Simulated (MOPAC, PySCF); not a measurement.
Constitutional and geometric isomers with formula C3H4O. All species are isolated molecules in the gas phase. One relaxed conformer stands for each flexible species; it need not be the lowest. Strings in code marks are SMILES.

Quantity: electronic energy of isomers of C3H4O relative to `C=CC=O` (C–C–C–O torsion 180°), in kcal/mol. Semi-empirical values (MOPAC) are differences of heats of formation.

Level 1: B3LYP/3-21G // PBE-D3(BJ)/def2-TZVP (PySCF)
Level 2: BP86/6-31G* // PBE-D3(BJ)/def2-TZVP (PySCF)
Level 3: PBE/6-31G* // PBE-D3(BJ)/def2-TZVP (PySCF)
Level 4: PM3 // PBE-D3(BJ)/def2-TZVP (MOPAC)

| species | level 1 | level 2 | level 3 | level 4 |
|---|---|---|---|---|
| `C1[C@@H]2O[C@H]12` | 71.5 | 53.5 | 51.2 | 72.6 |
| `C#CCO` | 34.1 | 38.3 | 38.7 | 20.9 |
| `CC#CO` | 27.2 | 34.6 | 34.4 | 23.1 |
| `C#COC` | 34.9 | 45.3 | 45.4 | 39.3 |
| `C=C1CO1` | 37.8 | 26.9 | 25.8 | 39.3 |
| `OC1C=C1` (H–O–C–C torsion 114°) | 58.4 | 47.1 | 45.8 | 44.7 |
| `CC=C=O` | -6.22 | -2.44 | -2.94 | 1.14 |
| `OC1=CC1` (H–O–C–C torsion 180°) | 51.4 | 44.1 | 42.6 | 45.6 |
| `O=C1CC1` | 18.7 | 16.4 | 14.8 | 15.3 |
| `C=C=CO` | 25.4 | 26.9 | 27.0 | 20.9 |
